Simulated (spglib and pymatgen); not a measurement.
Tl5Te2Br in I4/mcm

```cif
data_Br4Te8Tl20
_chemical_formula_sum 'Tl20 Te8 Br4'
_space_group_name_H-M_alt 'I4/mcm'
_space_group_IT_number 140
_space_group_name_Hall '-I 4 2c'
_cell_length_a 9.12864
_cell_length_b 9.12864
_cell_length_c 13.15848
_cell_angle_alpha 90.000
_cell_angle_beta 90.000
_cell_angle_gamma 90.000
loop_
_atom_site_label
_atom_site_type_symbol
_atom_site_symmetry_multiplicity
_atom_site_Wyckoff_symbol
_atom_site_fract_x
_atom_site_fract_y
_atom_site_fract_z
_atom_site_occupancy
Tl1 Tl 4 c 0.00000 0.00000 0.00000 1
Tl2 Tl 16 l 0.14718 0.35282 0.15149 1
Te1 Te 8 h 0.34287 0.15713 0.00000 1
Br1 Br 4 a 0.00000 0.00000 0.25000 1
```

Decompose the zone-centre vibrations into irreducible representations and say which are IR or Raman active.

Point group 4/mmm, 16 atoms in the primitive cell, 48 modes. Γ = 3A1g + 3A2g + 2B1g + 3B2g + 5Eg + 2A1u + 5A2u + 3B1u + B2u + 8Eu. Acoustic: A2u + Eu. IR active: 4A2u + 7Eu. Raman active: 3A1g + 2B1g + 3B2g + 5Eg. Silent: 3A2g + 2A1u + 3B1u + B2u. (Labels as in phonopy's character tables, standard setting.)

Can this crystal be polar, piezoelectric or chiral, and how many independent tensor components has it?


```
Item                                                                                    Value
------------------------  -------------------------------------------------------------------
Point group                                                                             4/mmm
Centre of inversion                                                                       yes
Chiral (Sohncke) group                                                                     no
Spontaneous polarisation                                                            forbidden
Dielectric tensor                                       2 independent; non-zero ε11, ε22, ε33
Piezoelectric tensor                                                                 all zero
Elastic tensor            6 independent; non-zero C11, C12, C13, C22, C23, C33, C44, C55, C66
```

(Cartesian frame: a along x, b in the xy plane; Voigt indices.)

Structure: Materials Project mp-1188637, relaxed with DFT. Worked out with spglib and pymatgen to 0.01 Å.
